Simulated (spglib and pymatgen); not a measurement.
**PrSnRu: one structure**

Consider the following.

```
CELL_PARAMETERS angstrom
      7.67894     0.00000     0.00000
      0.00000     4.86709     0.00000
      0.00000     0.00000     7.36941
ATOMIC_POSITIONS crystal
  Pr 0.46630 0.25000 0.80877
  Pr 0.53370 0.75000 0.19123
  Pr 0.03370 0.75000 0.30877
  Pr 0.96630 0.25000 0.69123
  Sn 0.69415 0.75000 0.61292
  Sn 0.30585 0.25000 0.38708
  Sn 0.80585 0.25000 0.11292
  Sn 0.19415 0.75000 0.88708
  Ru 0.34941 0.75000 0.55764
  Ru 0.65059 0.25000 0.44236
  Ru 0.15059 0.25000 0.05764
  Ru 0.84941 0.75000 0.94236
```

Find the space group, the conventional cell and the occupied Wyckoff positions.

Orthorhombic, point group mmm, Pearson symbol oP12; the primitive cell holds 12 atoms. Sites, in one of the equivalent choices of origin:

Space group Pnma (No. 62); a = 7.679 Å, b = 4.867 Å, c = 7.369 Å, α = β = γ = 90.00°

```json
[
 {"atom": "Pr", "site": "4c", "symmetry": ".m.", "x": "0.0337", "y": "0.7500", "z": "0.3088"},
 {"atom": "Sn", "site": "4c", "symmetry": ".m.", "x": "0.3059", "y": "0.2500", "z": "0.3871"},
 {"atom": "Ru", "site": "4c", "symmetry": ".m.", "x": "0.1506", "y": "0.2500", "z": "0.0576"}
]
```

The structure is the DFT-relaxed one (GGA, GGA+U or r2SCAN) of Materials Project entry mp-21010. Worked out with spglib and pymatgen to 0.01 Å.
